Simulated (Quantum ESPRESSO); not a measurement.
KYO2: field gradients at the nuclei

```
CELL_PARAMETERS angstrom
      1.72825     0.99781     6.19410
     -1.72825     0.99781     6.19410
      0.00000    -1.99561     6.19410
ATOMIC_POSITIONS crystal
  K  0.00000 0.00000 0.00000
  Y  0.50000 0.50000 0.50000
  O  0.22873 0.22873 0.22873
  O  0.77127 0.77127 0.77127
```
The geometry is a computed Materials Project entry, not a measured one. It is KYO2 in R-3m; whether this form has been observed was not checked. Stability against distortions was not tested. The run has no spin polarisation.

Computed: field gradients by PBE PAW (JTH datasets; density from pw.x of a modified build of Quantum ESPRESSO, gradients reconstructed from it by a script), 22.5 Ha, k-mesh 8×8×8 through Γ.

```csv
site,site symmetry,Vzz (a.u.),η_Q,∣C_Q∣ (MHz)
K (atom 1),-3m,-0.403,0.00,5.54 (³⁹K)
Y (atom 2),-3m,0.826,0.00,–
"O (atoms 3, 4)",3m,0.040,0.00,0.24 (¹⁷O)
```

Quadrupole moments taken as inputs (sizes, barn, from the tables of PySCF and pymatgen): ³⁹K 0.0585, ¹⁷O 0.0256.

Principal values are ordered |Vxx| ≤ |Vyy| ≤ |Vzz|, η = (Vxx − Vyy)/Vzz, and C_Q = eQVzz/h is given by its size. Cores are frozen. Against all-electron runs on small test molecules, this scheme's |Vzz| missed by +10 % on K, −2 to +6 % on O. Y had no test against all-electron runs.
